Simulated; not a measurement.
Bond stretch in SeH, doublet.

Computed with: CASSCF(7,5)/def2-SVP.

The active space was taken from AVAS on the full valence shells. The lowest solution found at each distance is kept, so the active orbitals can change their character along the curve. Natural occupation numbers of the active orbitals:

| R / Å | occupations |
|---|---|
| 1.16 | 2.00 2.00 1.99 1.00 0.02 |
| 1.23 | 2.00 2.00 1.99 1.00 0.02 |
| 1.33 | 2.00 2.00 1.98 1.00 0.02 |
| 1.39 | 2.00 2.00 1.98 1.00 0.03 |
| 1.42 | 2.00 2.00 1.97 1.00 0.03 |
| 1.47 | 2.00 2.00 1.97 1.00 0.03 |
| 1.52 | 2.00 2.00 1.97 1.00 0.04 |
| 1.53 | 2.00 2.00 1.97 1.00 0.04 |
| 1.64 | 2.00 2.00 1.95 1.00 0.05 |
| 1.70 | 2.00 2.00 1.94 1.00 0.06 |
| 1.82 | 2.00 2.00 1.92 1.00 0.08 |
| 2.00 | 2.00 2.00 1.87 1.00 0.13 |
| 2.20 | 2.00 2.00 1.79 1.00 0.21 |
| 2.44 | 2.00 2.00 1.65 1.00 0.35 |
| 2.64 | 2.00 2.00 1.52 1.00 0.48 |
| 2.92 | 2.00 2.00 1.36 1.00 0.64 |
| 3.23 | 2.00 2.00 1.23 1.00 0.77 |
| 3.62 | 2.00 2.00 1.13 1.00 0.87 |
| 3.99 | 2.00 2.00 1.07 1.00 0.93 |
| 4.39 | 2.00 2.00 1.04 1.00 0.96 |
| 5.26 | 2.00 2.00 1.01 1.00 0.99 |

The scan ran from 1.16 to 5.85 Å; beyond the distances shown full CI changes its symmetry label.
